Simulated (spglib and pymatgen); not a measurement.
Space group I-43d (No. 220); a = 10.187 Å, b = 10.187 Å, c = 10.187 Å, α = 90.00°, β = 90.00°, γ = 90.00°

```
atom  site  symmetry       x       y       z
----  ----  --------  ------  ------  ------
Sr     16c       .3.  0.0727  0.0727  0.0727
Bi     12a      -4..  0.0000  0.2500  0.3750
```

Task: List the strongest reflections for Co Kα radiation (λ = 1.79026 Å).

Result: Simulated powder pattern, Co Kα, λ = 1.79026 Å (kinematic, ideal powder, no thermal factors, no anomalous dispersion; the 30 strongest lines at most, above 1 %, up to 2θ = 90°):

```csv
2θ (°),I/Imax (%),hkl
24.86,44,(211)
28.78,1.6,(220)
32.27,100,(310)
38.39,64,(321)
46.28,31,(420)
48.68,20,(332)
51.00,10,(422)
53.24,23,(431)+(510)
57.54,4.9,(521)
59.61,1.5,(440)
65.60,37,(532)+(611)
67.53,9.9,(620)
69.43,16,(541)
73.17,3.9,(631)
75.01,7.6,(444)
78.64,7.2,(640)
80.44,27,(721)+(633)
82.23,5.7,(642)
87.56,5.0,(651)+(732)
```

Structure: Materials Project mp-30893, relaxed with DFT. By spglib and pymatgen, symprec 0.01 Å.
